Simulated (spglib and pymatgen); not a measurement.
# La₃ScAl₈: one structure

An unreduced description of a crystal follows.

```cif
data_Al8La3Sc
_chemical_formula_sum 'Al8 La3 Sc1'
_space_group_name_H-M_alt 'P 1'
_space_group_IT_number 1
_cell_length_a 5.65501
_cell_length_b 9.89033
_cell_length_c 9.89033
_cell_angle_alpha 33.224
_cell_angle_beta 90.000
_cell_angle_gamma 73.388
loop_
_space_group_symop_operation_xyz
  'x, y, z'
loop_
_atom_site_label
_atom_site_type_symbol
_atom_site_fract_x
_atom_site_fract_y
_atom_site_fract_z
_atom_site_occupancy
Al1 Al 0.82276 0.05962 0.81176 1
Al2 Al 0.32016 0.56817 0.81571 1
Al3 Al 0.07204 0.06440 0.56247 1
Al4 Al 0.81881 0.06952 0.31436 1
Al5 Al 0.32611 0.05962 0.81176 1
Al6 Al 0.32016 0.06952 0.31436 1
Al7 Al 0.57111 0.06627 0.06341 1
Al8 Al 0.82276 0.56297 0.30841 1
La1 La 0.25867 0.69113 0.37584 1
La2 La 0.88351 0.44147 0.75101 1
La3 La 0.38467 0.43913 0.24984 1
Sc1 Sc 0.75901 0.69047 0.87551 1
```

Problem. What is the symmetry of this crystal? Give space group, standard cell and sites.

Solution. Trigonal, point group 3m, Pearson symbol hR12; the primitive cell holds 12 atoms. Sites, in one of the equivalent choices of origin:

Space group R3m, hexagonal axes (No. 160); a = b = 5.655 Å, c = 28.008 Å, α = β = 90.00°, γ = 120.00°

| atom | site | symmetry | x | y | z |
|---|---|---|---|---|---|
| La | 3a | 3m | 0.0000 | 0.0000 | 0.3746 |
| La | 3a | 3m | 0.0000 | 0.0000 | 0.9994 |
| La | 3a | 3m | 0.0000 | 0.0000 | 0.5006 |
| Sc | 3a | 3m | 0.0000 | 0.0000 | 0.8749 |
| Al | 9b | .m | 0.1671 | 0.3342 | 0.2689 |
| Al | 9b | .m | 0.3356 | 0.1678 | 0.1064 |
| Al | 3a | 3m | 0.0000 | 0.0000 | 0.1879 |
| Al | 3a | 3m | 0.0000 | 0.0000 | 0.6870 |

Coordinates from mp-1223059 of the Materials Project (computed, not measured). Worked out with spglib and pymatgen to 0.01 Å.
